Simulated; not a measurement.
Band structure of Pt (P6_3/mmc, 4 atoms in the cell).

```
Pt
1.0
    2.78571     0.00000     0.00000
   -1.39285     2.41250     0.00000
    0.00000     0.00000     8.96304
Pt
4
Direct
  0.00000   0.00000   0.00000
  0.00000   0.00000   0.50000
  0.33333   0.66667   0.25000
  0.66667   0.33333   0.75000
```

Computed with PBE with spin-orbit coupling (plane waves, PAW).

Settings: basis.ecutwfc = 420 eV; kpoints.mp_grid.grid = 18 18 5; hamiltonian.xc = pbe; hamiltonian.pseudopotentials = {kind: paw} (the program's default PAW files); magnetization.noncollinear = true; magnetization.spin_orbit = true; scf.occupations.method = fermi_dirac; scf.occupations.width = 0.136 eV; kpoints.band_path.npoints = 10.

The starting cell was generated: these elements placed on a structure prototype, without a prior relaxation; it need not be a known phase or ordering of this composition.

Levels in eV from the Fermi level, bands 71 to 78:
| point | 71 | 72 | 73 | 74 | 75 | 76 | 77 | 78 |
|---|---|---|---|---|---|---|---|---|
| Γ | -1.03 | -1.03 | -0.74 | -0.74 | -0.61 | -0.61 | -0.45 | -0.45 |
| M | 0.44 | 0.44 | 0.67 | 0.67 | 0.90 | 0.90 | 2.96 | 2.96 |
| K | -0.35 | -0.35 | 3.85 | 3.85 | 4.29 | 4.29 | 4.33 | 4.33 |
| A | -1.62 | -1.62 | -0.73 | -0.73 | -0.73 | -0.73 | -0.19 | -0.19 |
| L | 0.25 | 0.25 | 1.87 | 1.87 | 1.87 | 1.87 | 2.77 | 2.77 |
| H | -0.17 | -0.17 | 4.47 | 4.47 | 4.50 | 4.50 | 5.01 | 5.01 |

Bands cross the Fermi level along this path, so the cell is metallic at this level.

The net moment of the cell came out as 0.00 μB.

Keys are those of the program.
